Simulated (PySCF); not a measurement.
Gas-phase reaction: Ga2H6 + Cl2 ⇌ 2 GaH2Cl + H2

Method: PySCF energies plus ideal-gas RRHO corrections (1 bar). † marks an energy on the PBE0/def2-TZVP geometry and frequencies; other levels use their own. 6-31G* has spherical d functions here. All species are closed-shell singlets. B3LYP is the form with VWN-RPA correlation. Ga: all electrons, no relativistic terms. Ga2H6, GaH2Cl: computed as isolated molecules; such fragments, hydroxides, amides, oligomers or adducts are transient or little studied in the gas.

r2SCAN/def2-TZVP† gives ΔH°(298 K) = -302 kJ.

Q: What do BLYP/def2-TZVP†, B3LYP/6-31G*, HF/def2-TZVP† give?

A: BLYP/def2-TZVP†: -311 kJ; B3LYP/6-31G*: -333 kJ; HF/def2-TZVP†: -372 kJ. For scale, ΔH°(298 K) is -302 kJ at this level, -307 kJ at ωB97M-V/def2-TZVP†, and runs from -389 to -240 kJ over the 19 levels computed.
